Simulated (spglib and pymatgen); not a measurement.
Simulated powder pattern, Fe Kα, λ = 1.93735 Å (kinematic, ideal powder, no thermal factors, no anomalous dispersion; the 14 strongest lines at most, above 1 %, up to 2θ = 90°):

```
2θ (°)  I/Imax (%)
------  ----------
19.63           34
32.19          100
37.98           12
41.25           24
50.62           26
51.48          9.6
53.26           62
57.39           13
62.03           14
70.91           12
72.32          9.0
73.10          9.2
80.70          6.9
88.87          7.2
```

Problem. Pick the candidate that matches the pattern.
A. SmSiPt3, P4mm (No. 99), a = b = 4.0651 Å, c = 5.4611 Å, α = β = γ = 90.00°
B. CeSiPt3, P4mm (No. 99), a = b = 4.0768 Å, c = 5.4926 Å, α = β = γ = 90.00°
C. Li4SiPt3, R32, hexagonal axes (No. 155), a = b = 6.9887 Å, c = 16.5005 Å, α = β = 90.00°, γ = 120.00°
D. Pr(SiPt)2, I4/mmm (No. 139), a = b = 4.2615 Å, c = 9.8965 Å, α = β = γ = 90.00°

Solution. C, Li4SiPt3, R32, hexagonal axes (No. 155), a = b = 6.9887 Å, c = 16.5005 Å, α = β = 90.00°, γ = 120.00°

Other candidates: SmSiPt3, DFT-relaxed, Materials Project mp-1207210; Pr(SiPt)2, DFT-relaxed, Materials Project mp-567338; CeSiPt3, DFT-relaxed, Materials Project mp-1207119.

Coordinates from mp-1105613 of the Materials Project (computed, not measured). Analysis: spglib and pymatgen, 0.01 Å.
